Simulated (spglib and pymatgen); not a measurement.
Space group Pmmn, origin choice 1 (No. 59); a = 4.7746 Å, b = 6.0564 Å, c = 5.2154 Å, α = β = γ = 90.00°

```
atom  site  symmetry       x       y       z
----  ----  --------  ------  ------  ------
Ag      2b       mm2  0.0000  0.5000  0.3245
Ag      4e       m..  0.5000  0.2486  0.1645
Sn      2a       mm2  0.0000  0.0000  0.3304
```

All Ag atoms are moved by 0.15 Å along [110], the rest is kept.

### Question
Which space group has the crystal after this change?

### Answer
Monoclinic, point group m (order 2, from 8), Pearson symbol mP8. Sites in one of the equivalent settings:

Space group Pc (No. 7); a = 4.7746 Å, b = 5.2154 Å, c = 7.7121 Å, α = γ = 90.00°, β = 128.25°

| atom | site | symmetry | x | y | z |
|---|---|---|---|---|---|
| Ag | 2a | 1 | 0.5000 | 0.6755 | 0.0194 |
| Ag | 2a | 1 | 0.2514 | 0.1645 | 0.7708 |
| Ag | 2a | 1 | 0.7486 | 0.1645 | 0.2681 |
| Sn | 2a | 1 | 0.0000 | 0.3304 | 0.0000 |

Structure: Materials Project mp-611, relaxed with DFT. (spglib and pymatgen; tolerance 0.01 Å.)
